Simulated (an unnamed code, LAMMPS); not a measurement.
# Forces and charges in glassy 60SiO2-40Na2O (mol %) (195 atoms), part 2 of 2

Aim: energy, forces, charges and density of states of glassy 60SiO2-40Na2O (mol %) (195 atoms) at a fixed geometry.

unnamed code; Kohn-Sham DFT, r2SCAN, PAW (set soft_2), plane waves.

The cell: 39 Si, 52 Na and 104 O. The quench rate of 20 K/ps is orders of magnitude faster than experiment. The starting topology of bonds comes from the classical model. The Brillouin zone is sampled at Γ only, in a cell whose shortest periodic width is 14 Å.

So far. Step 3 (Plane-wave single point): Mean Löwdin charges: Na +0.81, O -0.94, Si +1.73 e (they miss 0.90 % of the electrons, so they add up to more than the cell's charge). The largest share in the top eV of filled states is O p (97 % of the projected weight), and in the lowest eV of empty states Na s (76 % of the projected weight).

## 4. Distances and neighbours

These statistics describe the geometry on which the runs were made.

Density 2.24 g/cm³, 15.01 Å³ an atom.

Pair distribution functions g(r), in bins of 0.2 Å:

```tsv
r (Å)	total	O-O	O-Na	O-Si	Na-Na	Na-Si	Si-Si
1.40	0.03	0.00	0.00	0.13	0.00	0.00	0.00
1.60	3.50	0.00	0.00	16.40	0.00	0.00	0.00
1.80	0.12	0.00	0.00	0.58	0.00	0.00	0.00
2.00	0.01	0.00	0.05	0.00	0.00	0.00	0.00
2.20	0.46	0.00	1.62	0.00	0.00	0.00	0.00
2.40	0.97	0.21	3.08	0.00	0.44	0.00	0.00
2.60	2.09	5.67	1.47	0.00	0.75	0.09	0.00
2.80	0.84	1.36	1.02	0.00	1.84	0.29	0.00
3.00	0.58	0.00	0.79	0.00	1.61	1.39	2.31
3.20	0.88	0.36	0.68	0.08	1.78	2.08	5.48
3.40	0.86	0.69	0.61	0.57	1.40	2.52	0.14
3.60	0.97	0.80	0.71	0.92	1.75	2.09	0.00
3.80	0.96	0.81	0.97	1.13	0.83	1.45	0.00
4.00	1.24	0.88	1.05	2.34	0.69	1.18	0.28
4.20	1.12	1.03	1.04	1.74	0.92	0.72	0.52
4.40	0.99	0.97	1.11	1.14	0.89	0.53	0.80
4.60	0.95	0.96	1.32	0.72	0.73	0.62	0.65
4.80	0.98	1.08	1.32	0.77	0.56	0.65	0.66
5.00	1.14	1.38	1.19	0.92	0.80	0.89	1.60
5.20	1.01	1.11	0.95	1.02	0.76	0.89	1.29
5.40	0.92	0.97	0.80	0.87	0.88	0.88	1.94
5.60	0.91	0.85	0.90	0.82	1.16	1.04	1.22
5.80	0.95	0.99	0.93	0.92	0.89	1.12	0.59
6.00	0.97	1.04	0.82	0.93	1.09	1.20	1.06
6.20	1.01	0.91	0.96	0.90	1.28	1.56	0.84
6.40	1.08	1.02	1.01	1.17	1.00	1.39	0.75
6.60	1.01	0.99	1.02	1.09	1.06	0.86	1.10
6.80	1.02	0.97	1.04	1.21	1.01	0.86	0.63
```

Bonds by pair of elements; cutoffs follow the first minimum of g(r), held within bounds set by covalent radii, and pairs that aren't listed don't count as bonded:

```tsv
pair A-B	cutoff (Å)	bonds	mean length (Å)	spread (Å)	shortest (Å)	B about A	A about B
O-Na	3.09	231	2.55	0.252	2.08	2.22	4.44
O-Si	2.08	156	1.62	0.048	1.50	1.5	4
```

How many atoms have how many bonded neighbours:

```tsv
element	mean	2	3	4	5	6
Na	4.44	0	9	18	18	7
O	3.72	15	30	34	19	6
Si	4	0	0	39	0	0
```

Bond angles, per cent of each kind in bins of 5°:

```tsv
angle (°)	O-Na-O	Na-O-Si	Na-O-Na	O-Si-O	Si-O-Si
45–50	0.0	0.0	0.4	0.0	0.0
50–55	2.1	0.0	0.4	0.0	0.0
55–60	5.7	0.0	1.9	0.0	0.0
60–65	5.7	0.4	3.1	0.0	0.0
65–70	0.5	0.0	9.3	0.0	0.0
70–75	0.5	1.4	9.7	0.0	0.0
75–80	2.9	3.9	15.6	0.0	0.0
80–85	4.8	6.4	9.3	0.0	0.0
85–90	6.7	5.7	7.0	0.0	0.0
90–95	8.1	8.9	5.1	0.0	0.0
95–100	9.8	7.9	5.8	1.7	0.0
100–105	9.3	8.9	4.3	14.5	0.0
105–110	6.2	8.9	4.7	43.2	0.0
110–115	7.1	11.4	3.1	27.4	0.0
115–120	4.5	6.8	1.9	11.1	0.0
120–125	5.0	5.4	1.6	2.1	0.0
125–130	3.8	2.1	2.3	0.0	0.0
130–135	3.8	5.0	3.1	0.0	5.8
135–140	3.8	4.6	1.9	0.0	9.6
140–145	2.4	2.5	3.5	0.0	15.4
145–150	1.9	2.5	2.7	0.0	7.7
150–155	1.4	2.1	1.2	0.0	19.2
155–160	1.4	0.4	0.8	0.0	13.5
160–165	1.7	2.1	0.8	0.0	3.9
165–170	0.5	1.1	0.4	0.0	11.5
170–175	0.2	1.1	0.0	0.0	11.5
175–180	0.2	0.4	0.0	0.0	1.9
```

Bond angles (no mean is given where the spread exceeds 20°):

```tsv
angle	count	mean (°)	spread (°)
O-Na-O	420	-	-
Na-O-Si	280	-	-
Na-O-Na	257	-	-
O-Si-O	234	109	4.7
Si-O-Si	52	154	12.1
```

Oxygen atoms by the number of network formers (Si, P, Ge, B, Al, As, Ga) bound to them:

```tsv
network formers bound to O	O atoms	per cent
0	0	0
1	52	50
2	52	50
```

Network units: each former by its oxygen neighbours and how many of them bridge to another former:

```tsv
former	O neighbours	bridging O	atoms
Si	4	1	2
Si	4	2	11
Si	4	3	24
Si	4	4	2
```

Bond length by coordination (bonds to H left out):

```tsv
element	coordination	atoms	mean bond length (Å)
Na	3	9	2.44
Na	4	18	2.49
Na	5	18	2.60
Na	6	7	2.59
O	2	15	1.64
O	3	30	2.02
O	4	34	2.22
O	5	19	2.33
O	6	6	2.41
```

Rings of the network by King's shortest-path rule, up to 12 atoms, one path for each pair of neighbours; H, halogens, alkali and alkaline-earth atoms are left out, and the last column divides by all other atoms, bonded or not:

```tsv
ring size (atoms)	rings	per network atom
10	5	0.035
12	3	0.021
```

First main peaks of g(r), for some of the pairs, lie near 2.6 Å (O-O), 2.4 Å (O-Na), 1.6 Å (O-Si), 3.5 Å (Na-Si) and 3.2 Å (Si-Si). With the cutoffs above, 35 % of Na atoms have 4 and as many 5, 33 % of O atoms have 4 and all Si atoms have 4 bonded neighbours. 50 % of the oxygens bridge two formers (Si) and 50 % are non-bridging. The commonest Si unit has 4 oxygens, 3 of them shared with other formers (24 of 39 atoms). Rings of 10 atoms are the most common (62 % of those counted); sizes run from 10 to 12, where the search stops.

The surroundings of Si34, which bears the longest force, nearest first, numbered as they follow in the input and with coordinates relative to it.

```tsv
atom	x	y	z	distance (Å)	bonds	Löwdin charge (e)	Fx	Fy	Fz (eV/Å)
Si34	0.00	0.00	0.00	0.00	4	1.69	1.86	1.75	5.11
O161	-0.57	0.29	-1.41	1.54	5	-1.04	-1.04	0.23	-2.64
O137	-1.04	-0.87	0.91	1.64	3	-0.86	-1.12	-0.71	-0.51
O139	1.41	-0.83	0.20	1.65	3	-0.86	-0.33	-0.92	-1.40
O99	0.16	1.40	0.86	1.65	4	-1.05	-0.21	-0.01	-0.55
Na55	-2.72	-0.72	-1.15	3.04	6	0.81	-0.34	-0.39	0.54
Si8	-1.15	-1.73	2.29	3.09	4	1.76	0.24	-0.10	-0.58
Si4	2.95	-0.97	0.76	3.19	4	1.74	-0.29	2.09	0.49
```

The column of bonds counts only the pairs O-Na within 3.09 Å, O-Si within 2.08 Å; other neighbours, such as metal atoms beside each other in a compound, aren't counted, and periodic images can show an atom twice.

## 5. What came out

```json
{
 "free energy per atom": "-829.0920 eV/atom",
 "pressure": "-0.2652 GPa",
 "r.m.s. force component": "1.167 eV/Å",
 "gap (highest filled to lowest empty level)": "2.844 eV",
 "wall time of the 1 DFT run": "2 min"
}
```

Between filled and empty levels lie 2.84 eV (at Γ alone); a semilocal functional tends to put such gaps too low. In a disordered cell it changes from sample to sample, and tail or defect levels can set it. With the cutoffs above, 35 % of Na atoms have 4 and as many 5, 33 % of O atoms have 4 and all Si atoms have 4 bonded neighbours. 50 % of the oxygens bridge two formers (Si) and 50 % are non-bridging.

Caveats: The force components of 1.2 eV/Å r.m.s. hold both thermal displacement and the mismatch between the potential that made the cell and DFT. The pressure of a single frame lacks the kinetic term.

Measured cost of this study's runs, whether or not they are used above (Na4Si3O8, 195 atoms), on shared hosts:

| program | run | level | k-mesh | cutoff | hardware | wall time |
| --- | --- | --- | --- | --- | --- | --- |
| unnamed code | SCF and DOS | r2SCAN | 1×1×1 | 500 eV | 8 threads of Arm Neoverse V2 | 2 min |

[Logs are printed without paths, hosts, clocks, repeated set-up lines and the standing remarks that a program may print on its own settings, such as how far it seeks lower states.]

[Hosts, paths, dates, database ids (printed as entryN), source tags and the programs' standing remarks are cut or masked in the printed files.]
